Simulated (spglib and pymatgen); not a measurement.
A powder of Eu(AlAu)$_{2}$ is tetragonal.

Simulated powder pattern, Cu Kα, λ = 1.54184 Å (kinematic, ideal powder, no thermal factors, no anomalous dispersion; the 18 strongest lines at most, above 1 %, up to 2θ = 90°):

```
2θ (°)  I/Imax (%)
------  ----------
25.50           29
26.34           35
28.48           11
29.75           71
32.64           61
33.31          100
40.72           69
45.10           25
48.01           26
48.66           21
49.14           13
53.13           31
58.94           23
60.70           13
64.73           22
67.41           15
69.41           24
86.25           16
```

Task: Assign Miller indices and find the cell.

Result: Centring P, a = b = 4.432 Å, c = 10.481 Å, α = β = γ = 90.00°. Lines: 25.50° (003), 26.34° (102), 28.48° (110), 29.75° (111), 32.64° (103), 33.31° (112), 40.72° (200), 45.10° (114), 48.01° (105), 48.66° (203), 49.14° (212), 53.13° (213), 58.94° (220), 60.70° (116), 64.73° (215), 67.41° (311), 69.41° (312), 86.25° (208). The structure behind the pattern has space group P4/nmm, origin choice 1 (No. 129); the lines alone need not fix it.

Structure: Materials Project mp-13485, relaxed with DFT. Analysis: spglib and pymatgen, 0.01 Å.
